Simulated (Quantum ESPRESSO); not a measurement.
# Energy and gap at +3 % biaxial strain: 1T-CdClI, 1 layer

How the rows were computed: Quantum ESPRESSO 7.5 driven by ASE, PBE, GBRV ultrasoft, ESM (bc1); atomic heights clamped; cell area 14.809 Å² at zero strain.

```
strain (%)  energy (meV a cell)  gap on the mesh (eV)
        −3                59.45                 2.449
      −1.5                16.42                 2.434
         0                 0.00                 2.407
      +1.5                 7.11                 2.370
```

**Question.** What are energy and gap at +3 %, and how stiff is the sheet?

By hand: About zero, E'' = (16.42 + 7.11 − 2 × 0.00)/1.5² = 10.46 meV per %² and E' = (7.11 − 16.42)/3 = −3.10 meV per %. With E = A K ε², where K = (C11 + C22)/2 + C12 (C11 + C12 for a hexagonal sheet), K = 10.46 × 10/(2 × 14.809) × 16.02 = 57 N/m. The parabola gives E(+3 %) = 0.00 + 3 × (−3.10) + 4.5 × 10.46 = 37.8 meV. Continuing the last slope, the gap is 2 × 2.370 − 2.407 = 2.333 eV.

**The withheld run.** E = 34.7 meV and the gap 2.325 eV. The parabola misses by +3.0 meV, too high, since bonds soften under tension. The gap's line misses by +0.008 eV.

**Limits.** Clamped heights stiffen sheets with several planes. Semilocal gap, no spin-orbit coupling.

Cost of the run (Quantum ESPRESSO, whole script of 5 runs, PBE, CdICl, k-mesh 12×12×1, cutoff 40 Ry): 2.8 min of wall time on 4 MPI ranks of Arm Neoverse V2, shared host.

[Logs are printed without paths, hosts, clocks, repeated set-up lines and the standing remarks that a program may print on its own settings, such as how far it seeks lower states.]
